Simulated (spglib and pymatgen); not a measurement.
```yaml
crystal:
  lattice:
    - [0.00000, 3.08560, 3.08560]
    - [3.08560, 0.00000, 3.08560]
    - [3.08560, 3.08560, 0.00000]
  atoms:
    - { symbol: Be, position: [0.62660, 0.12020, 0.62660] }
    - { symbol: Be, position: [0.62660, 0.62660, 0.12020] }
    - { symbol: Be, position: [0.62660, 0.62660, 0.62660] }
    - { symbol: Be, position: [0.12020, 0.62660, 0.62660] }
    - { symbol: Al, position: [0.25000, 0.25000, 0.25000] }
    - { symbol: Cr, position: [0.00000, 0.00000, 0.00000] }
```

Question: Write the same structure as an XYZ file.

Answer: 
```xyz
6
Lattice="0.0000 3.0856 3.0856 3.0856 0.0000 3.0856 3.0856 3.0856 0.0000" Properties=species:S:1:pos:R:3 pbc="T T T"
Be     2.3043     3.8669     2.3043
Be     2.3043     2.3043     3.8669
Be     3.8669     3.8669     3.8669
Be     3.8669     2.3043     2.3043
Al     1.5428     1.5428     1.5428
Cr     0.0000     0.0000     0.0000
```

Coordinates from mp-1227276 of the Materials Project (computed, not measured). Worked out with spglib and pymatgen to 0.01 Å.
